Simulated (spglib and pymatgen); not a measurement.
**YReN₃ structure problem**

Space group Pnma (No. 62); a = 5.596 Å, b = 7.686 Å, c = 5.383 Å, α = β = γ = 90.00°

| atom | site | symmetry | x | y | z |
|---|---|---|---|---|---|
| Y | 4c | .m. | 0.4396 | 0.2500 | 0.4881 |
| Re | 4b | -1 | 0.0000 | 0.0000 | 0.5000 |
| N | 8d | 1 | 0.2026 | 0.0439 | 0.1997 |
| N | 4c | .m. | 0.0176 | 0.2500 | 0.5821 |

**Question.** List the strongest reflections for Cu Kα radiation (λ = 1.54184 Å).

**Answer.** Simulated powder pattern, Cu Kα, λ = 1.54184 Å (kinematic, ideal powder, no thermal factors, no anomalous dispersion; the 30 strongest lines at most, above 1 %, up to 2θ = 90°):

```
2θ (°)  d (Å)  I/Imax (%)    hkl
------  -----  ----------  -----
22.92   3.879          23  (101)
23.15   3.843          10  (020)
25.72   3.463         3.0  (111)
31.99   2.798          24  (200)
32.80   2.730         100  (121)
33.29   2.691          25  (002)
39.86   2.262         3.8  (220)
40.94   2.205         2.3  (022)
46.84   1.940          21  (202)
47.31   1.921          12  (040)
51.88   1.762         5.8  (301)
52.87   1.732         7.0  (222)
53.20   1.722         5.2  (141)
53.33   1.718         2.8  (311)
53.64   1.709         2.5  (103)
57.53   1.602          15  (321)
58.25   1.584         9.8  (240)
59.07   1.564          11  (042)
59.18   1.561          21  (123)
68.77   1.365          13  (242)
69.90   1.346         3.3  (004)
71.81   1.315         2.7  (420)
72.82   1.299         4.2  (341)
76.79   1.241         2.5  (402)
77.96   1.226         6.1  (323)
78.66   1.216         8.9  (161)
78.94   1.213         3.7  (204)
81.49   1.181         3.7  (422)
88.76   1.102         3.7  (044)
89.43   1.096         2.3  (501)
```

Structure: Materials Project mp-989647, relaxed with DFT. (spglib and pymatgen; tolerance 0.01 Å.)
